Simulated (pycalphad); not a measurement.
CALPHAD calculation (pycalphad, COST 507 light-alloy database (1999)), 1 atm. The database dates from 1999; later assessments differ in places, in temperatures and in the compounds included. Phase fractions are per mole of atoms.

Q: Give the equilibrium state of Zn-37.55Sn-42.49Al (wt.%) at 730 K.

A: FCC_A1, fraction 0.678, with 0.24 Sn, 84.9 Al wt.%; LIQUID, fraction 0.322, with 67.0 Sn, 9.1 Al wt.%.

Q: Give the equilibrium state of Zn-37.55Sn-42.49Al (wt.%) at 490 K.

A: FCC_A1, fraction 0.768, with 0.01 Sn, 84.5 Al wt.%; LIQUID, fraction 0.177, with 89.4 Sn, 0.40 Al wt.%; HCP_ZN, fraction 0.056, with 0.12 Sn, 0.34 Al wt.%.

FCC_A1 is fcc; HCP_ZN is hcp (Zn).
